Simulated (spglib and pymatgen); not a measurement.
```
CELL_PARAMETERS angstrom
      7.44097     0.00000     0.00000
      0.00000     4.65560     0.00000
      0.00000     0.00000    11.91122
ATOMIC_POSITIONS crystal
  Ba 0.13470 0.25000 0.13990
  Ba 0.86530 0.75000 0.86010
  Ba 0.36530 0.75000 0.63990
  Ba 0.63470 0.25000 0.36010
  Li 0.11573 0.25000 0.43713
  Li 0.88427 0.75000 0.56287
  Li 0.38427 0.75000 0.93713
  Li 0.61573 0.25000 0.06287
  Ge 0.46603 0.75000 0.16059
  Ge 0.53397 0.25000 0.83941
  Ge 0.03397 0.25000 0.66059
  Ge 0.96603 0.75000 0.33941
  Ge 0.29836 0.75000 0.34645
  Ge 0.70164 0.25000 0.65355
  Ge 0.20164 0.25000 0.84645
  Ge 0.79836 0.75000 0.15355
```

Give the reciprocal lattice vectors (with 2π) and the volume of the Brillouin zone.

rows in 1/Å:
```
0.8444  0.0000  0.0000
0.0000  1.3496  0.0000
0.0000  0.0000  0.5275
```

Zone volume 0.6011 Å⁻³.

Reduce the Γ-centred 6×8×4 Monkhorst–Pack mesh by symmetry and time reversal: how many points are left?

60 of 192.

Coordinates from mp-13140 of the Materials Project (computed, not measured). (spglib and pymatgen; tolerance 0.01 Å.)
